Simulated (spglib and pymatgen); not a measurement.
**La$_{3}$PtI$_{3}$ structure problem**

An unreduced description of a crystal follows.

```
La3PtI3
1.0
    6.37690   -19.13071     6.37690
   12.75381     0.00000     0.00000
  -12.75381    12.75381     0.00000
I La Pt
12 12 4
Cartesian
  4.60342   0.53624   2.75170
  1.41497  -5.84067   5.71797
  1.52606  -2.65222   2.64061
  4.49233  -9.02912   5.82906
  4.49234  -5.61850   2.64061
  7.68079  -2.54113   2.52952
  4.60342 -15.18385   5.71797
  7.68079 -12.10649   5.94015
 -1.66240  -8.91803   5.94015
 11.09141  -5.72958   2.52952
  1.52605 -11.99540   5.82906
  1.41497   3.94686   2.75170
 -2.01479  -5.48828   5.82906
 -1.77348  -2.29983   2.88191
  8.03317 -15.53624   5.82906
 -2.01479   3.59447   2.64061
  7.79187  -5.97089   2.88191
 -4.72063   0.88862   2.64061
  4.84472  -5.72958   6.07036
 13.92747 -15.29494   6.07036
  7.79187  -8.67673   5.58776
  1.17367   0.64732   2.39931
 -7.90909   3.83577   2.39931
 10.98032 -12.34779   5.58776
 -1.77348   0.64732   2.64061
 -4.96194  -5.72958   5.82906
 -4.96194   3.83577   2.64061
 10.98032 -15.29494   5.82906
```

Question: Reduce this cell to its standard setting and name the space group.

Answer: Cubic, point group 432, Pearson symbol cI56; the primitive cell holds 28 atoms. Sites, in one of the equivalent choices of origin:

Space group I4₁32 (No. 214); a = b = c = 12.7538 Å, α = β = γ = 90.00°

```tsv
atom	site	symmetry	x	y	z
La	24g	..2	0.1061	0.3561	0.1250
Pt	8a	.32	0.1250	0.1250	0.1250
I	24h	..2	0.1163	0.1337	0.6250
```

The structure is the DFT-relaxed one (GGA, GGA+U or r2SCAN) of Materials Project entry mp-1211495. Analysis: spglib and pymatgen, 0.01 Å.
